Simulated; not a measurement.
Some atoms of an NVE trajectory of MgO (rock salt), cell Mg32O32, begun in the crystal structure [in the run: it stayed crystalline; mean temperature 2996 K (target 2850 K); density 3.18 g/cm³, volume +13 % from the start crystal's; mean pressure 3.0 GPa against a target of 0]; time step 1.0 fs, velocity Verlet. All values below come from r2SCAN (plane waves, PAW). On the run's last frame a denser k-mesh moved the forces by 0.008 eV/Å rms, the static pressure by 0.02 GPa and the free energy by -7 meV/atom, which is about how far such values are converged.

```csv
atom,mass (u),x y z (Å),v (Å/fs),F (eV/Å)
O11,15.999,0.17858 -0.36366 6.79449,-0.007245 -0.004289 0.009468,-1.6743 1.3124 -0.3106
O12,15.999,0.04312 2.29171 4.49168,-0.005906 -0.008654 -0.041921,-0.0936 0.5046 1.6096
Mg32,24.305,1.94742 6.62026 4.70117,-0.008266 0.015244 -0.012939,1.5836 0.5016 -2.7395
O35,15.999,4.39348 0.30298 2.11906,0.008582 -0.001160 -0.002816,-0.3819 -2.8545 -0.3353
```

Q: Give their positions one step later.

A: x' = x + vΔt + FΔt²/(2m), with 1 eV/(Å·u) = 0.0096485 Å/fs².
```
atom              x' y' z' (Å)
----  ------------------------
O11   0.17083 -0.36755 6.80387
O12    0.03719 2.28320 4.45025
Mg32   1.93946 6.63560 4.68769
O35    4.40195 0.30096 2.11614
```
